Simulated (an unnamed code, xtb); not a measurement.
One start relaxed at several levels (xtb for GFN2-xTB, else the unnamed code in def2-TZVP; the unnamed code runs restricted): Al(Me)3(NH3) (intended: bonds 3 Al–C, 1 Al–N, 9 C–H, 3 H–N), reference geometry (rough xTB geometry).

```xyz
17

Al    -0.0346    -0.0273     0.3226
C     -2.0082     0.3352     0.4151
H     -2.5027     0.5267    -0.5428
H     -2.2292     1.2061     1.0402
H     -2.5562    -0.4962     0.8689
C      1.2247     1.4473     0.8447
H      0.7016     2.3576     1.1571
H      1.9335     1.7595     0.0694
H      1.8398     1.1549     1.7019
C      0.5966    -1.9220     0.5298
H     -0.1302    -2.5280     1.0808
H      1.5258    -1.9843     1.1058
H      0.7878    -2.4646    -0.4014
N      0.1872     0.1376    -1.7869
H      1.1664     0.0843    -2.0488
H     -0.1871     1.0259    -2.1050
H     -0.3148    -0.6127    -2.2513
```
Charge 0, spin multiplicity 1.

Bonds are judged by distance (1.2 times the sum of covalent radii, 1.32 for bridging hydrogen, 1.5 where pieces are held stiffly; atoms across a flat four-ring of two O, N, S or halogen bridges, and doubly bridged s-block atoms, are not joined).

| level | first stationary point | lowering from it (kcal/mol) | final structure | point group | Al–C bonds (Å) | Al–N bonds (Å) | C–H bonds (Å) | lowest mode (cm⁻¹) | rough cost (core-s, shared machine) |
|---|---|---|---|---|---|---|---|---|---|
| GFN2-xTB | minimum | 0.0 | same bonds | C3v | 2.005 | 2.111 | 1.095 to 1.096 | 52 | - |
| PBE | minimum | 0.0 | same bonds | C3v | 1.994 | 2.106 | 1.103 to 1.104 | 80 | 800 |
| PBE0 | minimum | 0.0 | same bonds | C3v | ? | ? | ? | 81 | 1000 |

**Question.** Estimate the withheld PBE0 entries.

**Answer.** 
- PBE0, Al–C bonds (Å): 1.983
- PBE0, Al–N bonds (Å): 2.083
- PBE0, C–H bonds (Å): 1.096 to 1.097
